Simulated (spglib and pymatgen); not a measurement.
## Zr2VRe3 in P6₃/mmc

Space group P6₃/mmc (No. 194); a = b = 5.3016 Å, c = 8.4810 Å, α = β = 90.00°, γ = 120.00°

```
atom  site  symmetry       x       y       z
----  ----  --------  ------  ------  ------
Zr      4f       3m.  0.3333  0.6667  0.0624
V       2a      -3m.  0.0000  0.0000  0.0000
Re      6h       mm2  0.3382  0.1691  0.2500
```

In the conventional cell, repeated periodically, the V atom at (0.0000, 0.0000, 0.0000) of the first cell is removed; no atom relaxes.

Give the symmetry of the changed crystal and its independent sites.

Trigonal, point group -3m (order 12, from 24), Pearson symbol hP11. (No energy is implied.) Sites in one of the equivalent settings:

Space group P-3m1 (No. 164); a = b = 5.302 Å, c = 8.481 Å, α = β = 90.00°, γ = 120.00°

```tsv
atom	site	symmetry	x	y	z
Zr	2d	3m.	0.3333	0.6667	0.0624
Zr	2d	3m.	0.3333	0.6667	0.4376
V	1b	-3m.	0.0000	0.0000	0.5000
Re	6i	.m.	0.3382	0.1691	0.2500
```

Structure: Materials Project mp-1215627, relaxed with DFT. (spglib and pymatgen; tolerance 0.01 Å.)
